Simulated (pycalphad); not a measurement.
# Effect of Ti content in Ta-Ti

Source of the numbers: pycalphad with the COST 507 light-alloy database (1999); pressure 1 atm. The database dates from 1999; later assessments differ in places, in temperatures and in the compounds included. Phase fractions are per mole of atoms. Kinetics are ignored, which matters at the lower temperatures.

Task: One of these alloys has its liquidus at 3277 K, its solidus at 3256 K, and holds bcc 1.00 at 800 K. Which?
A) Ta-0.28Ti (at.%)
B) Ta-0.42Ti (at.%)
C) Ta-0.84Ti (at.%)

Result: C, Ta-0.84Ti (at.%). The others: Ta-0.28Ti (at.%), liquidus 3286, solidus 3279; Ta-0.42Ti (at.%), liquidus 3284, solidus 3273
